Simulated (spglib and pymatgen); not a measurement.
**Sm(BIr)₂: one structure**

Here is the system:

```
Sm(BIr)2
1.0
    0.00000     4.67790     5.36559
    2.96767     0.00000     5.36559
    2.96767     4.67790     0.00000
Sm B Ir
2 4 4
Direct
  0.50000   0.50000   0.50000
  0.75000   0.75000   0.75000
  0.17932   0.82068   0.17932
  0.82068   0.17932   0.82068
  0.07068   0.42932   0.07068
  0.42932   0.07068   0.42932
  0.87117   0.87117   0.12883
  0.12883   0.12883   0.87117
  0.37883   0.37883   0.12117
  0.12117   0.12117   0.37883
```

Question: Reduce this cell to its standard setting and name the space group.

Answer: Orthorhombic, point group mmm, Pearson symbol oF40; the primitive cell holds 10 atoms. Sites, in one of the equivalent choices of origin:

Space group Fddd, origin choice 1 (No. 70); a = 5.9353 Å, b = 9.3558 Å, c = 10.7312 Å, α = 90.00°, β = 90.00°, γ = 90.00°

```
atom  site  symmetry       x       y       z
----  ----  --------  ------  ------  ------
Sm      8b       222  0.5000  0.5000  0.5000
B      16f       .2.  0.0000  0.1793  0.0000
Ir     16g       ..2  0.0000  0.0000  0.1288
```

The structure is the DFT-relaxed one (GGA, GGA+U or r2SCAN) of Materials Project entry mp-1079428. Analysis: spglib and pymatgen, 0.01 Å.
